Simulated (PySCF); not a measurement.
A structure optimised at PBE-D3(BJ)/def2-SVP, used in a PySCF frequency run:

```xyz
12

C      0.6633    -0.1381     1.6619
C     -0.6633     0.1381     1.6619
O     -1.4907     0.3092     0.5821
Si    -1.1535    -0.2056    -1.0125
Si     1.1535     0.2056    -1.0125
O      1.4907    -0.3092     0.5821
H      1.1812    -0.2628     2.6259
H     -1.1812     0.2628     2.6259
H     -2.0542     0.5942    -1.9053
H     -1.4646    -1.6716    -1.1739
H      1.4646     1.6716    -1.1739
H      2.0542    -0.5942    -1.9053
```

Question: Write its SMILES, formula and point group.

Answer: C1=CO[SiH2][SiH2]O1, C2H6O2Si2, C2

Question: What are its rotational constants (standard atomic weights)?

Answer: 2.9533, 2.7403, 1.5276 GHz
